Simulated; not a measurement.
# Functionals side by side, with their cost (level): MgCdS2 (P1, 4 atoms in the cell)

```yaml
crystal:
  lattice:
    - [3.80768, 0.00000, 0.00000]
    - [0.00000, 3.80768, 0.00000]
    - [0.00000, 0.00000, 5.38570]
  atoms:
    - { symbol: Mg, position: [0.50153, 0.49151, 0.50053] }
    - { symbol: Cd, position: [0.01164, 0.01110, 0.99443] }
    - { symbol: S, position: [0.99969, 0.98966, 0.50919] }
    - { symbol: S, position: [0.48714, 0.50773, 0.99585] }
```

Program: an electronic-structure code, default PAW files made with PBE; each row names its functional.

Base settings: basis.ecutwfc = 420 eV; kpoints.mp_grid.grid = 4 4 3; kpoints.mp_grid.shift = 0.5 0.5 0.5; hamiltonian.xc = hse06; hamiltonian.pseudopotentials = {kind: paw} (the program's default PAW files); scf.occupations.method = fixed.

Differences are taken from HSE06, a reference of convenience: it is no measurement, and no ranking of the functionals follows.

Core times come from one kind of shared machine and are given to one figure; runs under 30 s give none.

The starting cell comes from a database of computed structures (which also holds hypothetical and non-ambient phases and stackings), without a prior relaxation at this level. Its atoms were displaced at random from the sites of space group no. 123. The program's pressure includes its estimate of the finite-basis (Pulay) stress. Another mesh or the band path of this cell gives a smaller gap, so this value is not converged in the mesh.

| level | gap on the mesh less reference (eV) | pressure less reference (GPa) | largest difference in the force on any atom (eV/Å) | core time / reference (rough) |
|---|---|---|---|---|
| PBEsol | -1.127 | -1.44 | 0.050 | – |
| PBE0 | 0.692 | -0.06 | 0.003 | 0.9 |
| HSE06 | 0.000 | 0.00 | 0.000 | 1 |

Keys are those of the program.
